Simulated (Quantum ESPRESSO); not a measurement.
Quantum ESPRESSO 7.5, DFT, PBE, plane waves, PseudoDojo 0.5 standard norm-conserving PBE (local tails restored to the Coulomb form): fcc Al, atoms displaced (Al40), 40 atoms. Basis and mesh were picked for this test and aren't claimed converged.

cell: 4.05, 4.05, 40.50 Å; 90, 90, 90°
distance to the nearest atom: 2.76 to 2.85 Å
task: scf
k mesh: 4×4×1
ecutwfc: 40 Ry
ecutrho: 160 Ry
occupations: smearing
smearing: mv
degauss: 0.02 Ry
conv_thr: 4e-08 Ry
tprnfor: true
tstress: false
k-point pools (-nk): 6
diagonalization: david (default)
mixing_mode: plain (default)
mixing_beta: 0.7 (default)
mixing_ndim: 8 (default)
k-points computed: 10
bands: 72
electrons: 120
G-vectors of the density: 153473
FFT grid: 32×32×320

It runs on a single node (AMD EPYC (Zen 5), 96 cores on 1 socket, no SMT, 12 L3 cache groups).

Wall times, medians of two to five repeats, each run alone on the node (launch to exit). Processes are pinned to neighbouring cores unless said otherwise. The times hold for this build (conda-forge: Open MPI 5.0, OpenMP, OpenBLAS 0.3.34 (pthreads), FFTW, ScaLAPACK, ELPA). Scratch files lie in a memory file system.

Started as
```bash
OMP_NUM_THREADS=1 mpirun -np 96 pw.x -nk 6 -in pw.in
```
(96 ranks, -nk 6) it takes 41 s and 59 SCF iterations.

Question: How long does it take after this change: 64 ranks, -nk 4?

Answer: About 50 s (2 runs within 1 %): 1.2× as long, on 64 cores in place of 96, so 0.82× the core-time. SCF iterations go from 59 to 67. Change in the result: energy under 0.001 meV/atom, forces (largest component) 0.074 meV/Å.
